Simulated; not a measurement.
## OH on Pb(110): change of the work function

Aim: the work function of Pb(110) at several coverages of OH (longbridge site), and the dipole that each adsorbate carries.

Method: plane-wave DFT, PBE, built-in PAW, in the first sound run; inputs show where later runs differ.

Most raw output is cut from this account.

## 1. Starting point

The cell holds 5 atoms: 5 Pb. Cell: a = 4.950 Å, b = 3.500 Å, c = 25.000 Å, α = 90.0°, β = 90.0°, γ = 90.0°. Vacuum lies along c.

## 2. The clean slab

The bare slab comes first, as the zero from which every change is counted. The two lowest layers are held at bulk places and the upper ones relax. The dipole correction removes the false field that a one-sided slab makes across the periodic vacuum, so each face gets a flat vacuum level of its own.

Input file input.yaml:

```yaml
crystal:
  lattice:
    - [4.95, 0.0, 0.0]
    - [0.0, 3.5001785669, 0.0]
    - [0.0, 0.0, 25.0003571337]
  atoms:
    - { symbol: Pb, position: [0.0, 0.0, 0.3599948573] }
    - { symbol: Pb, position: [0.5, 0.5, 0.4299974287] }
    - { symbol: Pb, position: [0.0, 0.0, 0.5] }
    - { symbol: Pb, position: [0.5, 0.5, 0.5700025713] }
    - { symbol: Pb, position: [0.0, 0.0, 0.6400051427] }
kpoints:
  mp_grid: { grid: [6, 9, 1] }
hamiltonian:
  xc: pbe
scf:
  occupations: { method: fermi_dirac, width: 0.1 }
  convergence: { dr2_threshold: 1.0e-08 }
efield:
  axis: 3
  dipole_correction: true
  ramp_position: 0.97
  ramp_width: 0.06
relax:
  f_tol: 0.02
  max_steps: 60
  constraints: [{ sites: [0, 1] }]
output:
  write_potential: true
  write_density: true
  volumetric_format: npy
```

Launch:

```bash
> dft run input.yaml --threads 4 --pin off --max-ram 12288MiB --backend cpu --events-out ev --progress --plain --runs-dir out
```

The job ended after 26 s (4 threads of Arm Neoverse V1, shared host; peak memory 0.87 GiB; 99 s of CPU time).

The steps of the relaxation:

```tsv
step	energy less that of the first step (eV)	largest force component (eV/Å)
1	0.0000	0.3240
2	-0.0246	0.0983
3	-0.0276	0.0130
```

Forces are held to the 4 operations that the run works with; a distortion that breaks them can't arise in this run.

The atoms that moved most (Å):

```tsv
atom	dx	dy	dz	length
Pb4	0.000	0.000	0.130	0.130
Pb5	0.000	0.000	-0.063	0.063
```

The relaxed structure:

```xyz
5
Lattice="4.9500 0.0000 0.0000 0.0000 3.5002 0.0000 0.0000 0.0000 25.0004" Properties=species:S:1:pos:R:3
Pb    0.0000    0.0000    9.0000
Pb    2.4750    1.7501   10.7501
Pb    0.0000    0.0000   12.5048
Pb    2.4750    1.7501   14.3804
Pb    0.0000    0.0000   15.9378
```

This step gave:

```yaml
energy_at_zero_smearing: -59531.2774 eV
work_function_upper_face: 3.698 eV
work_function_lower_face: 3.671 eV
dipole_along_the_normal: -0.002570 e·Å
step_between_the_vacuum_levels: 0.02684 eV
```

Running mean over 1.75 Å of the planar mean; the ramp of the sawtooth is left out. The electron's electrostatic potential energy less the Fermi level by z:

```tsv
z (Å)	electron's electrostatic potential energy less the Fermi level (eV)
3.5	3.67
4.0	3.67
4.5	3.67
5.0	3.67
5.5	3.66
6.0	3.63
6.5	3.53
7.0	3.22
7.5	2.09
8.0	-0.316
8.5	-2.93
9.0	-4.77
9.5	-5.33
10.0	-5.44
10.5	-5.45
11.0	-5.45
11.5	-5.47
12.0	-5.47
12.5	-5.33
13.0	-4.96
13.5	-4.88
14.0	-5.13
14.5	-6.00
15.0	-6.43
15.5	-6.25
16.0	-5.09
16.5	-2.71
17.0	0.0124
17.5	2.34
18.0	3.31
18.5	3.58
19.0	3.66
19.5	3.69
20.0	3.69
20.5	3.70
21.0	3.70
21.5	3.70
```

The relaxation took 3 steps and lowered the energy by 0.028 eV; the largest force on the free atoms ends at 0.013 eV/Å.

The work function of the upper face is 3.70 eV.

## 3. The covered slab, k-mesh 2×3×1, coverage 0.111 ML

System of this step: OH/Pb(110). The cell holds 47 atoms: 45 Pb, 1 O and 1 H. Its edges and angles: a = 14.850 Å, b = 10.501 Å, c = 26.418 Å, α = 90.0°, β = 90.0°, γ = 90.0°. Vacuum lies along c.

The clean slab as it ended is repeated in the plane and the adsorbate is set on one face; the cell's size fixes the coverage, and the k-mesh shrinks with it to keep the sampling density about even. Adsorbate and upper layers relax, since the dipole depends on the height.

Input file input.yaml:

```yaml
crystal:
  lattice:
    - [14.85, 0.0, 0.0]
    - [0.0, 10.5005357007, 0.0]
    - [0.0, 0.0, 26.4178077473]
  atoms:
    - { symbol: Pb, position: [0.0, 0.0, 0.3406792905] }
    - { symbol: Pb, position: [0.1666666667, 0.1666666667, 0.4069258656] }
    - { symbol: Pb, position: [0.0, 0.0, 0.4733471851] }
    - { symbol: Pb, position: [0.1666666667, 0.1666666667, 0.5443446341] }
    - { symbol: Pb, position: [0.0, 0.0, 0.6032978928] }
    - { symbol: Pb, position: [0.0, 0.3333333333, 0.3406792905] }
    - { symbol: Pb, position: [0.1666666667, 0.5, 0.4069258656] }
    - { symbol: Pb, position: [0.0, 0.3333333333, 0.4733471851] }
[... 35 atom lines left out ...]
    - { symbol: Pb, position: [0.8333333333, 0.8333333333, 0.5443446341] }
    - { symbol: Pb, position: [0.6666666667, 0.6666666667, 0.6032978928] }
    - { symbol: O, position: [0.1666666667, 0.0, 0.6222245201] }
    - { symbol: H, position: [0.1666666667, 0.0, 0.6593207095] }
kpoints:
  mp_grid: { grid: [2, 3, 1] }
hamiltonian:
  xc: pbe
scf:
  occupations: { method: fermi_dirac, width: 0.1 }
  convergence: { dr2_threshold: 1.0e-08 }
efield:
  axis: 3
  dipole_correction: true
  ramp_position: 0.97
  ramp_width: 0.06
relax:
  f_tol: 0.02
  max_steps: 60
  constraints:
    - { sites: [0, 1, 5, 6, 10, 11, 15, 16, 20, 21, 25, 26, 30, 31, 35, 36, 40, 41] }
output:
  bader: true
  write_potential: true
  write_density: true
  volumetric_format: npy
```

It took 58 min on 4 threads; peak memory 8.9 GiB.

This run has no spin polarisation although its electron count is odd.

Relaxation path:

```tsv
step	energy less that of the first step (eV)	largest force component (eV/Å)
1	0.0000	0.6873
2	-0.1056	0.1999
3	-0.1377	0.2038
4	-0.2220	0.1039
5	-0.2870	0.1105
6	-0.3294	0.0934
7	-0.3252	0.1778
8	-0.3470	0.0620
9	-0.3567	0.0643
10	-0.3619	0.0180
11	-0.3634	0.0098
```

Relaxation step 7 was tried and not accepted.

The run keeps the 4 symmetry operations that it works with, so distortions that break them were not tested.

The atoms that moved most (Å):

```tsv
atom	dx	dy	dz	length
O46	0.000	0.000	1.157	1.157
H47	0.000	0.000	1.149	1.149
Pb20	-0.459	0.000	0.383	0.598
Pb5	0.459	0.000	0.383	0.598
Pb14	0.000	-0.023	-0.115	0.118
Pb4	0.000	0.023	-0.115	0.118
Pb25	-0.013	-0.068	-0.024	0.074
Pb10	0.013	-0.068	-0.024	0.074
```

This step gave:

| Property | Result |
| --- | --- |
| energy at zero smearing | -536364.6079 eV |
| work function, upper face | 3.567 eV |
| work function, lower face | 3.662 eV |
| dipole along the normal | 0.08244 e·Å |
| step between the vacuum levels | -0.09567 eV |

Running mean over 1.75 Å of the planar mean; the ramp of the sawtooth is left out. Electron's electrostatic potential energy less the Fermi level against z:

z (Å), electron's electrostatic potential energy less the Fermi level (eV) and a bar from the least value:
```
        4       3.66 ##############################
        5       3.66 ##############################
        6       3.62 ##############################
        7       3.21 #############################
        8      -0.32 ##################
        9      -4.77 ####
       10      -5.44 ##
       11      -5.44 ##
       12      -5.45 ##
       13      -5.02 ###
       14      -5.11 ###
       15      -5.95 
       16      -4.97 ###
       17      -0.59 #################
       18       2.91 ############################
       19       3.48 #############################
       20       3.56 ##############################
       21       3.57 ##############################
       22       3.57 ##############################
       23       3.57 ##############################
```

The relaxation took 11 steps and lowered the energy by 0.36 eV; the largest force on the free atoms ends at 0.0098 eV/Å.

The covered face has 3.57 eV, -0.13 eV against the clean one; the bare back face has moved by -0.01 eV, a measure of how thin the slab is.

## 4. Adsorbate added, k-mesh 3×5×1, coverage 0.25 ML

System of this step: OH/Pb(110). The cell holds 22 atoms: 20 Pb, 1 O and 1 H. Cell: a = 9.900 Å, b = 7.000 Å, c = 26.418 Å, α = 90.0°, β = 90.0°, γ = 90.0°. Vacuum lies along c.

Another coverage, to see how the dipoles act on each other as their distance changes.

Input file input.yaml:

```yaml
crystal:
  lattice:
    - [9.9, 0.0, 0.0]
    - [0.0, 7.0003571338, 0.0]
    - [0.0, 0.0, 26.4178077473]
  atoms:
    - { symbol: Pb, position: [0.0, 0.0, 0.3406792905] }
    - { symbol: Pb, position: [0.25, 0.25, 0.4069258656] }
    - { symbol: Pb, position: [0.0, 0.0, 0.4733471851] }
    - { symbol: Pb, position: [0.25, 0.25, 0.5443446341] }
    - { symbol: Pb, position: [0.0, 0.0, 0.6032978928] }
    - { symbol: Pb, position: [0.0, 0.5, 0.3406792905] }
    - { symbol: Pb, position: [0.25, 0.75, 0.4069258656] }
    - { symbol: Pb, position: [0.0, 0.5, 0.4733471851] }
    - { symbol: Pb, position: [0.25, 0.75, 0.5443446341] }
    - { symbol: Pb, position: [0.0, 0.5, 0.6032978928] }
    - { symbol: Pb, position: [0.5, 0.0, 0.3406792905] }
    - { symbol: Pb, position: [0.75, 0.25, 0.4069258656] }
    - { symbol: Pb, position: [0.5, 0.0, 0.4733471851] }
    - { symbol: Pb, position: [0.75, 0.25, 0.5443446341] }
    - { symbol: Pb, position: [0.5, 0.0, 0.6032978928] }
    - { symbol: Pb, position: [0.5, 0.5, 0.3406792905] }
    - { symbol: Pb, position: [0.75, 0.75, 0.4069258656] }
    - { symbol: Pb, position: [0.5, 0.5, 0.4733471851] }
    - { symbol: Pb, position: [0.75, 0.75, 0.5443446341] }
    - { symbol: Pb, position: [0.5, 0.5, 0.6032978928] }
    - { symbol: O, position: [0.25, 0.0, 0.6222245201] }
    - { symbol: H, position: [0.25, 0.0, 0.6593207095] }
kpoints:
  mp_grid: { grid: [3, 5, 1] }
hamiltonian:
  xc: pbe
scf:
  occupations: { method: fermi_dirac, width: 0.1 }
  convergence: { dr2_threshold: 1.0e-08 }
efield:
  axis: 3
  dipole_correction: true
  ramp_position: 0.97
  ramp_width: 0.06
relax:
  f_tol: 0.02
  max_steps: 60
  constraints: [{ sites: [0, 1, 5, 6, 10, 11, 15, 16] }]
output:
  bader: true
  dos: { projected: true, e_range: [-8, 4] }
  write_potential: true
  write_density: true
  volumetric_format: npy
  elf: true
```

The job ended after 12 min (4 threads; peak memory 6.3 GiB).

The steps of the relaxation:

```tsv
step	energy less that of the first step (eV)	largest force component (eV/Å)
1	0.0000	0.7167
2	-0.0899	0.1985
3	-0.1242	0.2172
4	-0.1959	0.1475
5	-0.2623	0.0985
6	-0.2945	0.0755
7	-0.3004	0.0675
8	-0.3035	0.0672
9	-0.3037	0.0067
```

The run keeps the 4 symmetry operations that it works with, so distortions that break them were not tested.

The atoms that moved most (Å):

```tsv
atom	dx	dy	dz	length
O21	0.000	0.000	0.943	0.943
H22	0.000	0.000	0.936	0.936
Pb15	-0.396	0.000	0.222	0.454
Pb5	0.396	0.000	0.222	0.454
Pb9	0.000	-0.029	-0.155	0.158
Pb4	0.000	0.029	-0.155	0.158
Pb8	-0.054	0.000	-0.002	0.054
Pb18	0.054	0.000	-0.002	0.054
```

The relaxed structure:

```
Pb O H
1.0
     9.90000    0.00000    0.00000
     0.00000    7.00036    0.00000
     0.00000    0.00000   26.41781
Pb O H
20 1 1
Direct
  0.00000 0.00000 0.34068
  0.25000 0.25000 0.40693
  0.99593 0.00000 0.47239
  0.25000 0.25417 0.53847
  0.04004 0.00000 0.61170
  0.00000 0.50000 0.34068
  0.25000 0.75000 0.40693
  0.99452 0.50000 0.47327
  0.25000 0.74583 0.53847
  0.99868 0.50000 0.60152
  0.50000 0.00000 0.34068
  0.75000 0.25000 0.40693
  0.50407 0.00000 0.47239
  0.75000 0.24899 0.54568
  0.45996 0.00000 0.61170
  0.50000 0.50000 0.34068
  0.75000 0.75000 0.40693
  0.50548 0.50000 0.47327
  0.75000 0.75101 0.54568
  0.50132 0.50000 0.60152
  0.25000 0.00000 0.65792
  0.25000 0.00000 0.69474
```

Numbers from this step:

```yaml
energy_at_zero_smearing: -238708.2267 eV
work_function_upper_face: 3.450 eV
work_function_lower_face: 3.647 eV
dipole_along_the_normal: 0.07532 e·Å
step_between_the_vacuum_levels: -0.1967 eV
```

The density of states has structure finer than the step of the table below, so its rows give means over 0.5 eV, whole bins alone (the curve runs from -8 to 1.98 eV). Peaks (eV: height): -7.01: 53.9, -3.73: 37.7, -3.13: 35.4, -2.32: 30.3, -1.05: 40.6, -0.15: 30.0, 1.89: 32.8.

Density of states against energy, zero at the Fermi level; means over each step:

```tsv
energy (eV)	density of states (states/eV a cell)
-7.5	14.4
-7.0	15.5
-6.5	1.36
-6.0	2.93
-5.5	0
-5.0	0
-4.5	0
-4.0	2.11
-3.5	4.53
-3.0	9.54
-2.5	13.1
-2.0	15.5
-1.5	11.4
-1.0	13.8
-0.5	9.73
0.0	10.5
0.5	11.8
1.0	14.8
1.5	14.1
```

Projected DOS per atom over height of the atomic layer and energy from the Fermi level. Layers: Pb4 Pb4 Pb4 Pb4 Pb4 O H from below.

Ten even steps from '_' (0.0 states/eV) to '@' (2.9 states/eV), each cell a mean:
```
--::::::--____
::....::::____
--..::::--____
::__....::____
--......::____
::......::____
::::..::::____
::::..::::____
::::::::....__
::----::....__
........__::__
____..____@@__
__________@@__
______________
______________
______________
______________
__________--__
__________::__
::::::::..____
::::::::....__
::....::::..__
```
Columns: height of the atomic layer (Å) from 9 to 18.4 (not evenly spaced); rows upwards: energy from the Fermi level (eV) from -7.96 to 1.95.

Valence density in the ca plane at fractional y = 0.000, with atoms of Pb and O and H within 0.2 Å of it. It is the smooth field of the valence electrons, not physical close to the nuclei.

Ten steps, logarithmic in the rise over the least value, from '0' (0.00 × 1e0 e/Å³) to '9' (9.27 × 1e0 e/Å³), each cell a mean:
```
99752123689864211245665310000000000000000000
66532112467653111123332110000000000000000000
33321111234322111111111000000000000000000000
11111111111111111110000000000000000000000000
01111111111111111110000000000000000000000000
00111111100001111110000000000000000000000000
00111111110011111110000000000000000000000000
11111111111111111110000000000000000000000000
22211111222221111111110000000000000000000000
55421112345532111112221100000000000000000000
88642123578763211134553210000000000000000000
99852123689974211247886420000000000000000000
99752123589864211368997421000000000000000000
66532112456642111357987421000000000000000000
33321111233321111235665321000000000000000000
11111111111111111123333433110000000000000000
01111111111111111111125776421000000000000000
00111111100011111111136897642000000000000000
00111111100011111111125887541000000000000000
11111111111111111112224554310000000000000000
22211111122211111234543322100000000000000000
55421112344432111246876321000000000000000000
88642113578753211358997421000000000000000000
99852123689974211358997420000000000000000000
```
Columns run along c (16.0 Å, from fractional 0.33 to 0.94 of the cell), rows up along a (9.9 Å). Atoms in or near the plane, at fractional coordinates: Pb at (0.34, 0.00), Pb at (0.47, 0.00), Pb at (0.61, 0.04), Pb at (0.34, 0.50), Pb at (0.47, 0.50), Pb at (0.61, 0.46), O at (0.66, 0.25), H at (0.69, 0.25).

ELF in the ca plane at fractional y = 0.000, with atoms of Pb and O and H within 0.2 Å of it. It is the smooth field of the valence electrons, not physical close to the nuclei.

Values, 13 rows by 16 columns, each cell a mean:
```
0.21 0.32 0.32 0.24 0.31 0.25 0.27 0.40 0.48 0.33 0.04 0.00 0.00 0.00 0.00 0.00
0.36 0.27 0.24 0.32 0.31 0.20 0.15 0.27 0.35 0.17 0.02 0.00 0.00 0.00 0.00 0.00
0.19 0.20 0.18 0.14 0.14 0.20 0.19 0.11 0.06 0.02 0.00 0.00 0.00 0.00 0.00 0.00
0.16 0.20 0.18 0.13 0.13 0.20 0.20 0.10 0.04 0.01 0.00 0.00 0.00 0.00 0.00 0.00
0.33 0.25 0.22 0.27 0.26 0.19 0.15 0.20 0.26 0.12 0.02 0.00 0.00 0.00 0.00 0.00
0.29 0.31 0.31 0.30 0.35 0.24 0.23 0.42 0.49 0.32 0.04 0.00 0.00 0.00 0.00 0.00
0.06 0.32 0.34 0.15 0.25 0.27 0.33 0.11 0.40 0.26 0.02 0.00 0.00 0.00 0.00 0.00
0.35 0.29 0.29 0.36 0.36 0.24 0.33 0.19 0.29 0.09 0.01 0.00 0.00 0.00 0.00 0.00
0.28 0.23 0.19 0.20 0.19 0.20 0.28 0.23 0.49 0.45 0.24 0.02 0.00 0.00 0.00 0.00
0.16 0.19 0.17 0.12 0.12 0.18 0.19 0.17 0.65 0.83 0.71 0.05 0.00 0.00 0.00 0.00
0.24 0.22 0.18 0.16 0.16 0.19 0.25 0.19 0.61 0.60 0.38 0.03 0.00 0.00 0.00 0.00
0.37 0.28 0.26 0.35 0.33 0.23 0.33 0.26 0.27 0.11 0.02 0.00 0.00 0.00 0.00 0.00
0.12 0.32 0.33 0.20 0.29 0.26 0.33 0.05 0.37 0.21 0.01 0.00 0.00 0.00 0.00 0.00
```
Columns run along c (16.0 Å, from fractional 0.33 to 0.94 of the cell), rows up along a (9.9 Å). Atoms in or near the plane, at fractional coordinates: Pb at (0.34, 0.00), Pb at (0.47, 0.00), Pb at (0.61, 0.04), Pb at (0.34, 0.50), Pb at (0.47, 0.50), Pb at (0.61, 0.46), O at (0.66, 0.25), H at (0.69, 0.25).

Electrostatic potential energy in the ca plane at fractional y = 0.000, with atoms of Pb and O and H within 0.2 Å of it. With pseudopotentials it is smooth inside the atoms' cores, unlike the true potential.

Values in eV, 13 rows by 16 columns, each cell a mean:
```
-35  -9  -2 -33 -27   2  -3 -24  -6   4   5   5   5   5   5   5
 -5   2   3  -6  -3   3   3   2   4   5   5   5   5   5   5   5
  4   3   3   4   4   3   3   5   5   5   5   5   5   5   5   5
  4   3   3   4   4   3   3   5   5   5   5   5   5   5   5   5
  0   3   3  -1   1   3   4   3   4   5   5   5   5   5   5   5
-32  -5   0 -30 -23   2   0 -14  -2   4   5   5   5   5   5   5
-31 -13  -4 -33 -30   1 -14 -33 -20   3   5   5   5   5   5   5
-24  -2   2 -19 -12   3 -11 -35 -17   4   4   5   5   5   5   5
  2   3   3   2   3   3   1  -6  -4   1   3   4   5   5   5   5
  4   3   3   4   4   3   3   4 -30 -32  -2   4   5   5   5   5
  3   3   3   3   3   3   2  -1 -10  -5   2   4   5   5   5   5
-15   0   2 -10  -6   3  -8 -33 -12   4   4   5   5   5   5   5
-33 -12  -3 -34 -29   1 -16 -30 -22   3   5   5   5   5   5   5
```
Columns run along c (16.0 Å, from fractional 0.33 to 0.94 of the cell; values clipped at the 3rd and 97th percentile), rows up along a (9.9 Å). Atoms in or near the plane, at fractional coordinates: Pb at (0.34, 0.00), Pb at (0.47, 0.00), Pb at (0.61, 0.04), Pb at (0.34, 0.50), Pb at (0.47, 0.50), Pb at (0.61, 0.46), O at (0.66, 0.25), H at (0.69, 0.25).

The relaxation took 9 steps and lowered the energy by 0.30 eV; the largest force on the free atoms ends at 0.0067 eV/Å.

By hand: a sheet of dipoles makes a step −p/(ε₀A) in the electron's potential. With e/ε₀ = 180.95 V·Å, p = 0.07532 e·Å and A = 69.30 Å², that is −180.95 × (0.07532) / 69.30 = -0.197 eV, and the two vacuum levels of the run differ by -0.197 eV.

The covered face has 3.45 eV, -0.25 eV against the clean one; the bare back face has moved by -0.02 eV, a measure of how thin the slab is.

(Part 1 of 2 ends here.)

[Logs are printed without paths, hosts, clocks, repeated set-up lines and the standing remarks that a program may print on its own settings, such as how far it seeks lower states.]

[Hosts, paths, dates, database ids (printed as entryN), source tags and the programs' standing remarks are cut or masked in the printed files.]

[Maps of the electrostatic potential energy from the program leave out the sawtooth potential of an applied field or a dipole correction, so their vacuum need not be flat; planar profiles and work functions include it.]

[The density of states shown here was stored with 400 of the rows of the run's finer table, so its peaks can read low, often by over a quarter, or be missed, and its means over a window can be off by a tenth or more.]
